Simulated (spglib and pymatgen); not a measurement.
Space group P6₃/mmc (No. 194); a = 6.156 Å, b = 6.156 Å, c = 15.934 Å, α = 90.00°, β = 90.00°, γ = 120.00°

| atom | site | symmetry | x | y | z |
|---|---|---|---|---|---|
| K | 4f | 3m. | 0.6667 | 0.3333 | 0.0415 |
| K | 2c | -6m2 | 0.3333 | 0.6667 | 0.2500 |
| Mo | 4e | 3m. | 0.0000 | 0.0000 | 0.1304 |
| Br | 2d | -6m2 | 0.6667 | 0.3333 | 0.2500 |
| O | 12k | .m. | 0.1555 | 0.3110 | 0.0918 |
| O | 2b | -6m2 | 0.0000 | 0.0000 | 0.2500 |

Which reflections appear in the electron diffraction pattern down [112]?

one of each Friedel pair, out to 0.76 1/Å (kinematic intensities, thin crystal, no double diffraction; above 0.5 % of the strongest):

```json
[
 {"hkl": "1 -1 0", "g (1/Å)": "0.188", "d (Å)": "5.331", "I (%)": "32"},
 {"hkl": "2 0 -1", "g (1/Å)": "0.380", "d (Å)": "2.629", "I (%)": "16"},
 {"hkl": "0 2 -1", "g (1/Å)": "0.380", "d (Å)": "2.629", "I (%)": "16"},
 {"hkl": "3 -3 0", "g (1/Å)": "0.563", "d (Å)": "1.777", "I (%)": "100"},
 {"hkl": "4 0 -2", "g (1/Å)": "0.761", "d (Å)": "1.314", "I (%)": "0.9"},
 {"hkl": "0 4 -2", "g (1/Å)": "0.761", "d (Å)": "1.314", "I (%)": "0.9"}
]
```

Coordinates from mp-557902 of the Materials Project (computed, not measured). Analysis: spglib and pymatgen, 0.01 Å.
